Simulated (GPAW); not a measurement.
# STM contrast on Nb2NO2 MXene monolayer, part 2 of 2

What would a tunnelling microscope show on Nb2NO2 MXene monolayer?

GPAW 26.7.0; GPAW, PAW setups; layer in a repeated cell with vacuum, relaxation of atoms and in-plane cell (the session's first sound run).

So far. Step 2 (Relaxation): The relaxation lowered the energy of the cell by 0.159 eV (energies extrapolated to zero smearing; the optimiser's log prints free energies). The largest force left on a free atom is 0.0013 eV/Å.

## (3) Plane waves, PBE (continued)

Level of this step: GPAW, PAW setups; slab in vacuum (GPAW).

Tip height over the top atom over a1 and a2. Sample bias -1 V, constant current at the mean current 4.0 Å over the top atom.

Ten even steps from '_' (3.86 Å) to '@' (4.12 Å):
```
++++******++..____..++******++++
++********++______++********++==
++******++==----==++******++....
******++++++++++++++******______
++++++==++++++++==++++++..____..
==..__--++++++--__..==++..@@..++
______--++++--______**##%%%%##**
______==++==______..@@%%**%%@@..
__..++++++++..__..@@@@====@@@@..
==++******++==**@@@@--::--@@@@**
++********++++##%%==::::==%%##++
**********....%%**==--==**%%....
++****++____@@%%%%@@@@%%%%@@____
++++++..____..##@@@@@@##..____..
++++==..__..++**....**++..__..==
++++++++**++==______==++**++++++
```
Columns: a1 from 0 to 0.938; rows upwards: a2 from 0 to 0.938.

Local density of states summed over the bias window over a1 and a2. Sample bias -1 V, constant height 4.0 Å over the top atom.

Ten even steps from '0' (2.15 × 1e-7 arbitrary) to '9' (3.08 × 1e-7 arbitrary):
```
6689963003699866
5899852025899853
6997752257799622
7987665667897202
6655688655663003
5322585223555455
2002662002688886
0025652004997994
2357753248944984
5687865699303996
6999965894004985
7999735874347853
6886204899998402
5652005898985002
6632235644653223
7656765202567656
```
Columns: a1 from 0 to 0.938; rows upwards: a2 from 0 to 0.938.

Tip height over the top atom over a1 and a2. Sample bias 1 V, constant current at the mean current 4.0 Å over the top atom.

Ten even steps from '0' (3.88 Å) to '9' (4.30 Å):
```
2222332002332222
2223333233332222
1234333333432100
2333333333332000
4333333333342002
3233333332332023
0023333200044440
0033333000355530
0233332003222230
3334333032090230
4333343452992543
2222222452025422
1221000452254000
2220002433342000
2220023000032002
2221243000342122
```
Columns: a1 from 0 to 0.938; rows upwards: a2 from 0 to 0.938.

Local density of states summed over the bias window over a1 and a2. Sample bias 1 V, constant height 4.0 Å over the top atom.

Ten even steps from '0' (1.39 × 1e-7 arbitrary) to '9' (2.37 × 1e-7 arbitrary):
```
4665785446875664
5656876567865655
4568876678865455
5788767678875434
8877688677885335
7566787666775457
4456666544577775
3467776435689865
4678876456555565
7888887565202565
8766787785005877
5555555795259755
4664434785587434
5655335766675335
4455457555575455
2454587434785454
```
Columns: a1 from 0 to 0.938; rows upwards: a2 from 0 to 0.938.

Force by atom:

| atom | x (eV/Å) | y (eV/Å) | z (eV/Å) | size |
| --- | --- | --- | --- | --- |
| O1 | 0.0000 | 0.0000 | -0.0803 | 0.0803 |
| Nb2 | 0.0000 | 0.0000 | -0.0108 | 0.0108 |
| N3 | 0.0000 | 0.0000 | 0.0000 | 0.0000 |
| Nb4 | 0.0000 | 0.0000 | 0.0108 | 0.0108 |
| O5 | 0.0000 | 0.0000 | 0.0803 | 0.0803 |

The potential is flat to 2.4e-4 eV/Å where it is read, so the vacuum is wide enough.

## (4) A changed run

One more run, with changed settings.

The input, run.py:

```python
import json
import numpy as np
from ase import Atoms
from gpaw import GPAW, PW

slab = Atoms(
    ['O', 'Nb', 'N', 'Nb', 'O'],
    positions=[
        [0.00000, 1.78490, 7.00000],
        [1.54577, 0.89244, 8.08384],
        [-0.00000, -0.00000, 9.29350],
        [0.00000, 1.78490, 10.50316],
        [1.54577, 0.89244, 11.58699]],
    cell=[[3.09153, -0.0, 0.0], [-1.54577, 2.67734, 0.0], [0.0, 0.0, 18.587]],
    pbc=[True, True, False])

slab.calc = GPAW(mode=PW(500), xc='pbe96', kpts={'size': (12, 12, 1), 'gamma': True},
                 occupations={'name': 'fermi-dirac', 'width': 0.05}, nbands='160%',
                 convergence={'density': 1e-05}, maxiter=100,
                 poissonsolver={'dipolelayer': 'xy'},
                 symmetry={'tolerance': 1e-3}, txt='slab.txt')
result = {}
energy = slab.get_potential_energy()
fermi = slab.calc.get_fermi_level()
v = slab.calc.get_electrostatic_potential().mean((0, 1)) - fermi
n = slab.calc.get_pseudo_density().mean((0, 1))
L = slab.cell[2, 2]
z = np.arange(len(v)) * L / len(v)
low, high = slab.positions[:, 2].min(), slab.positions[:, 2].max()
below, above = np.interp([low - 4.8, high + 4.8], z, v)
slopes = [np.interp(x, z, np.gradient(v, z)) for x in (low - 4.8, high + 4.8)]
eps = np.array([[slab.calc.get_eigenvalues(k, s) for k in range(len(slab.calc.get_ibz_k_points()))]
                for s in range(slab.calc.get_number_of_spins())]) - fermi
top, bottom = eps[eps < 0].max(), eps[eps > 0].min()
dipole = slab.get_dipole_moment()[2]
print(f'energy {energy:.4f} eV, Fermi level {fermi:.4f} eV, dipole {dipole:.5f} e A')
print(f'potential 4.8 A off the faces, from the Fermi level: lower {below:.4f} eV, upper {above:.4f} eV')
print(f'slope of the potential there: lower {slopes[0]:.5f}, upper {slopes[1]:.5f} eV/A')
print(f'nearest levels on the mesh: {top:.4f} and {bottom:.4f} eV')
print('magnetic moment', round(slab.get_magnetic_moment(), 3))
result.update(energy=energy, fermi=fermi, dipole=dipole, below=below, above=above, slopes=slopes, edges=[top, bottom],
              z=z.tolist(), v=v.tolist(), n=n.tolist(), positions=slab.positions.tolist(),
              forces=slab.get_forces(apply_constraint=False).tolist(), moments=slab.get_magnetic_moments().tolist())
json.dump(result, open('result.json', 'w'))
```

Launch:

```
> OMP_NUM_THREADS=1 OPENBLAS_NUM_THREADS=1 python run.py
```

The program printed:

```text
NameError: Unknown functional: pbe96.
```

The job ended after 0.93 s (1 thread of Intel Xeon Platinum 8488C (Sapphire Rapids), shared host; peak memory 0.1 GiB).

The run ended with an error.

The program's message: “NameError: Unknown functional: pbe96.”

The change that led to it: xc = "pbe96".

## (5) Summary of results

| Quantity | Value |
| --- | --- |
| work function, both faces | 5.64 eV |
| dipole along the normal | -4.7e-5 e Å, near the numerical noise |
| corrugation at -1 V | 0.260 Å as printed, 0.071 Å or less without short-wave noise |
| corrugation at 1 V | 0.423 Å as printed, 0.081 Å or less without short-wave noise |

In words: At -1 V and 1 V GPAW's map carries short-wave noise, which can't be real at this height: without waves under 1.5 Å it spans 0.071 Å against 0.26 Å printed and 0.081 Å against 0.42 Å printed. The reading below uses the filtered value, which may still be too high. The tip height varies by 0.071 to 0.081 Å over the cell, much the same at every bias tried. Negative sample bias images filled states, positive bias empty ones. The images are of Tersoff-Hamann type: an s-wave tip, no tip-sample forces, heights closer than in a microscope. The cell holds an odd number of electrons, so without spin polarisation it must come out metallic and without a moment, whatever its true state. The layer's cell and atoms come from the relaxation; spin-orbit coupling and temperature are left out.

[Logs are printed without paths, hosts, clocks, repeated set-up lines and the standing remarks that a program may print on its own settings, such as how far it seeks lower states.]

[Hosts, paths, dates, database ids (printed as entryN), source tags and the programs' standing remarks are cut or masked in the printed files.]
